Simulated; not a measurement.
A self-consistent single point of the (001) slab of Ge (cut from a parent of space group no. 194; 4 atoms in the cell) with the unnamed code

Method of the run: LDA (PW92), PAW files made with PBE (plane waves; the unnamed code).

Input:

Input for the unnamed code:
```yaml
crystal:
  lattice:
    - [3.977602, 0.000000, 0.000000]
    - [-1.988801, 3.444704, 0.000000]
    - [0.000000, 0.000000, 19.740300]
  atoms:
    - { symbol: Ge, position: [0.666667, 0.333333, 0.354605] }
    - { symbol: Ge, position: [0.333333, 0.666667, 0.645395] }
    - { symbol: Ge, position: [0.333333, 0.666667, 0.520924] }
    - { symbol: Ge, position: [0.666667, 0.333333, 0.479076] }
basis:
  ecutwfc: 30.9 Ry
kpoints:
  mp_grid:
    grid: [9, 9, 1]
hamiltonian:
  xc: lda
  pseudopotentials:
    paw: { folder: ./paw }
    kind: paw
scf:
  occupations:
    method: fermi_dirac
    width: 0.0073 Ry
output:
  forces: true
  eigenvalues: true
  stress: true
```

Output, abridged:

```
WARN the atoms were moved onto the symmetric positions of the space group found under crystal.symmetry.tolerance 1.0e-5 (fractional …
WARN dft: RAYON_NUM_THREADS=1 ignored (pool sized by the plan → 1); use --threads N
Pseudopotentials: kind: paw
Pseudopotential: Ge, paw, valence charge 14
Crystal: 4 atoms, lattice volume = 270.475 Å³
Basis set: ecut = 420.4159175005146 eV, 5347 PW (Γ)
Bands: 34, of which v1, the nominal top of the filled ones, is band 28 counted from 1 (27 counted from 0)
Symmetry: 12 space group operations
Space group: P-3m1 (ITA 164), of the structure as read, at distance tolerance 6.5e-5 Å
k-points: 12 of 81
PAW frozen core: Ge, regenerated for the run's functional, and the local potential with it
Initial density: superposition of atomic densities (neutral atoms: chi_scale 0, normalization atom)
Initial wavefunctions: pseudopotential atomic-orbital guess
Eigensolver: davidson
Functional: x = slater, c = lda
SCF iter   1: F=—  HF=-16859.639978 eV  |F-HF|=—  |Δ(HF+E_count)|=         —  Δρ=1.84e-2  dr2=2.50e0  ethr=3.10e-3  ⟨swp⟩=6.8  Hψ=1726  notcnv=0
all-band conjugate gradients solve this SCF's bands
preconditioner: auto → LDOS
SCF iter   2: F=—  HF=-16859.108975 eV  |F-HF|=—  |Δ(HF+E_count)|=   5.31e-1  Δρ=5.80e-3  dr2=8.65e-2  ethr=3.10e-3  ⟨swp⟩=3.0  Hψ=690  notcnv=0
SCF iter   3: F=—  HF=-16859.092784 eV  |F-HF|=—  |Δ(HF+E_count)|=   1.62e-2  Δρ=2.80e-3  dr2=2.57e-2  ethr=1.54e-4  ⟨swp⟩=2.6  Hψ=873  notcnv=0
SCF iter   4: F=—  HF=-16859.079800 eV  |F-HF|=—  |Δ(HF+E_count)|=   1.30e-2  Δρ=5.58e-4  dr2=7.58e-4  ethr=4.59e-5  ⟨swp⟩=2.2  Hψ=825  notcnv=0
SCF iter   5: F=—  HF=-16859.079589 eV  |F-HF|=—  |Δ(HF+E_count)|=   2.11e-4  Δρ=1.84e-4  dr2=8.28e-5  ethr=1.35e-6  ⟨swp⟩=2.0  Hψ=743  notcnv=0
SCF iter   6: F=—  HF=-16859.079571 eV  |F-HF|=—  |Δ(HF+E_count)|=   1.84e-5  Δρ=4.69e-5  dr2=7.46e-6  ethr=1.48e-7  ⟨swp⟩=2.0  Hψ=746  notcnv=0
SCF iter   7: F=—  HF=-16859.079573 eV  |F-HF|=—  |Δ(HF+E_count)|=   2.39e-6  Δρ=1.51e-5  dr2=1.28e-6  ethr=1.33e-8  ⟨swp⟩=2.9  Hψ=774  notcnv=0
SCF iter   8: F=-16859.079573 eV  HF=-16859.079573 eV  |F-HF|=4.65e-8  |Δ(HF+E_count)|=   1.28e-7  Δρ=3.55e-6  dr2=5.76e-8  ethr=1.79e-10  ⟨swp⟩=4.8  Hψ=1937  notcnv=0
SCF 1 converged in 8 iterations: F = -16859.079573 eV  dr2 = 5.76e-8
SCF converged after 8 iterations
Free energy (F): -16859.079573 eV
Harris-Foulkes:  -16859.079573 eV  (|F-HF|=4.65e-8)
Internal energy: -16858.990544 eV  (E = F + TS)
E sigma→0 (E₀):  -16859.035059 eV
Entropy (-TS):   -0.089029 eV (-22.257 meV/atom)
Fermi energy:    -0.749464 eV
--- Per-component energies (eV) ---
  E_band       = -1092.413221
  E_kinetic    = 363.747679
  E_local      = -37018.568616  (includes V_loc(G=0)·N_el)
  E_nonlocal   = 872.388833
  E_hartree    = 18051.642618
  E_xc         = -280.931849
  E_vxc        = -255.830468  (∫ρ·V_xc dr)
  E_paw        = -7724.809974  (= ΣΔE_a)
  E_vpaw       = -1157.450120  (= ΣTr[D̂ρ^β])
  E_aug_tail   = 0.000060  (compensation charges beyond the density's cutoff)
  E_ewald      = 8869.907399
  E_core_change = 7.633306  (= ΣΔE_core)
  E_smearing   = -0.089029  (= −TS)
  E_closure    = -0.000000  (closes the sum)
  Σ components = -16859.079573   (vs F -16859.079573, Δ=0.00e0)
--- Forces (eV/Å), atoms counted from 1 ---
  atom   1  Ge     0.00000000     0.00000000     0.15974598
  atom   2  Ge    -0.00000000    -0.00000000    -0.15974598
  atom   3  Ge     0.00000000     0.00000000     0.25319964
  atom   4  Ge    -0.00000000    -0.00000000    -0.25319964
  max |Σ_I F_I| component: 2.31e-17 eV/Å
--- Stress (GPa, compression-positive) ---
       -2.788203      -0.000000      -0.000000
       -0.000000      -2.788203       0.000000
       -0.000000       0.000000      -0.418811
  P = ⅓ Tr σ = -1.9984 GPa (-19.984 kbar)
  The stress holds the Pulay correction. Without it, at fixed plane waves, as pw.x and ABINIT print it: P = -2.0069 GPa
--- Band table (eV; the first three rows and the last of 12) ---
  k-point 0: bands = ["-25.5342", "-25.5342", "-25.5342", "-25.5342", "-25.4514", "-25.4508", "-25.4454", "-25.4454", "-25.4453", "-25.4453", "-25.0411", "-25.0411", "-24.9645", "-24.9645", "-24.8782", "-24.8631", "-24.7841", "-24.7841", "-24.7537", [...]
  k-point 1: bands = ["-25.5342", "-25.5342", "-25.5337", "-25.5337", "-25.4512", "-25.4507", "-25.4456", "-25.4455", "-25.4455", "-25.4453", "-25.0451", "-25.0416", "-24.9591", "-24.9560", "-24.8836", "-24.8612", "-24.7928", "-24.7898", "-24.7495", [...]
  k-point 2: bands = ["-25.5343", "-25.5342", "-25.5324", "-25.5324", "-25.4507", "-25.4503", "-25.4461", "-25.4459", "-25.4457", "-25.4454", "-25.0523", "-25.0396", "-24.9490", "-24.9368", "-24.9008", "-24.8532", "-24.8093", "-24.7955", "-24.7467", [...]
  k-point 11: bands = ["-25.5318", "-25.5318", "-25.5318", "-25.5317", "-25.4496", "-25.4496", "-25.4468", "-25.4464", "-25.4461", "-25.4461", "-25.0819", "-24.9764", "-24.9764", "-24.8852", "-24.8852", "-24.8817", "-24.8608", "-24.7774", [...]
```

The run converged in 8 iterations.

The starting cell comes from a database of computed structures (which also holds hypothetical and non-ambient phases and stackings), without a prior relaxation at this level. The slab is cut from that crystal, and its faces are unrelaxed. Its lattice was rescaled by up to half a per cent. Spin polarisation is off, though cut faces can carry moments; the slab shows no gap.
